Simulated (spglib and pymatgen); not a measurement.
The cell below is in an arbitrary setting: basis, origin, orientation and order of atoms are not standard.

```xyz
5
Lattice="-1.9350 -1.9350 4.9383 -1.9350 -1.9350 -4.9383 3.8701 0.0000 0.0000" Properties=species:S:1:pos:R:3 pbc="T T T"
Ca    -1.9509    -2.0602    -0.8113
Co    -0.0158    -2.0602     1.6578
Co    -0.0158    -2.0602    -3.2804
Si    -1.9509    -2.0602    -4.4286
Si    -1.9509    -2.0602     2.8060
```

Q: Determine the space group and list the independent atoms.

A: Tetragonal, point group 4/mmm, Pearson symbol tI10; the primitive cell holds 5 atoms. Sites, in one of the equivalent choices of origin:

Space group I4/mmm (No. 139); a = b = 3.8701 Å, c = 9.8765 Å, α = β = γ = 90.00°

```json
[
 {"atom": "Ca", "site": "2a", "symmetry": "4/mmm", "x": "0.0000", "y": "0.0000", "z": "0.0000"},
 {"atom": "Co", "site": "4d", "symmetry": "-4m2", "x": "0.0000", "y": "0.5000", "z": "0.2500"},
 {"atom": "Si", "site": "4e", "symmetry": "4mm", "x": "0.0000", "y": "0.0000", "z": "0.3662"}
]
```

The structure is the DFT-relaxed one (GGA, GGA+U or r2SCAN) of Materials Project entry mp-1070152. Analysis: spglib and pymatgen, 0.01 Å.
